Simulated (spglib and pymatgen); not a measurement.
Simulated powder pattern, Co Kα, λ = 1.79026 Å (kinematic, ideal powder, no thermal factors, no anomalous dispersion; the 14 strongest lines at most, above 1 %, up to 2θ = 90°):

```
2θ (°)  I/Imax (%)
------  ----------
33.51           98
33.65          100
38.97           67
50.36          3.8
56.10           16
56.29           56
56.48           13
67.03           28
67.12           12
67.21           12
67.29           25
70.41          8.9
70.75          9.2
83.69           12
```

Question: Pick the candidate that matches the pattern.
A) Sm3SbO7, Cmcm (No. 63), a = 7.5670 Å, b = 10.7348 Å, c = 7.6144 Å, α = β = γ = 90.00°
B) SmSbO4, P2₁/c (No. 14), a = 7.6403 Å, b = 5.4494 Å, c = 7.5924 Å, α = γ = 90.00°, β = 99.68°
C) SmFeSb2, P4/nmm, origin choice 1 (No. 129), a = b = 4.3418 Å, c = 9.7472 Å, α = β = γ = 90.00°
D) Sm3Sb4Au3, I-43d (No. 220), a = b = c = 10.0044 Å, α = β = γ = 90.00°

Answer: A, Sm3SbO7, Cmcm (No. 63), a = 7.5670 Å, b = 10.7348 Å, c = 7.6144 Å, α = β = γ = 90.00°

Other candidates: SmSbO4, DFT-relaxed, Materials Project mp-13196; Sm3Sb4Au3, DFT-relaxed, Materials Project mp-979979; SmFeSb2, DFT-relaxed, Materials Project mp-1078705.

Coordinates from mp-1191139 of the Materials Project (computed, not measured). Worked out with spglib and pymatgen to 0.01 Å.
